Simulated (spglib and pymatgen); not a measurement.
**GaAgSnSe$_{4}$: a form to analyse**

```yaml
crystal:
  lattice:
    - [-3.01917, 3.01917, 5.48449]
    - [3.01917, -3.01917, 5.48449]
    - [3.01917, 3.01917, -5.48449]
  atoms:
    - { symbol: Ga, position: [0.50000, 0.50000, 0.00000] }
    - { symbol: Ag, position: [0.25000, 0.75000, 0.50000] }
    - { symbol: Sn, position: [0.75000, 0.25000, 0.50000] }
    - { symbol: Se, position: [0.64710, 0.63460, 0.50038] }
    - { symbol: Se, position: [0.36540, 0.86578, 0.01250] }
    - { symbol: Se, position: [0.13422, 0.14672, 0.49962] }
    - { symbol: Se, position: [0.85328, 0.35290, 0.98750] }
```

Question: Write the same structure as an XYZ file.

Answer: 
```xyz
7
Lattice="-3.0192 3.0192 5.4845 3.0192 -3.0192 5.4845 3.0192 3.0192 -5.4845" Properties=species:S:1:pos:R:3 pbc="T T T"
Ga     0.0000     0.0000     5.4845
Ag     3.0192     0.0000     2.7422
Sn     0.0000     3.0192     2.7422
Se     1.4730     1.5485     4.2851
Se     1.5485    -1.4730     6.6838
Se     1.5462     1.4707    -1.1993
Se     1.4707     4.4922     1.1993
```

The structure is the DFT-relaxed one (GGA, GGA+U or r2SCAN) of Materials Project entry mp-1224848. By spglib and pymatgen, symprec 0.01 Å.
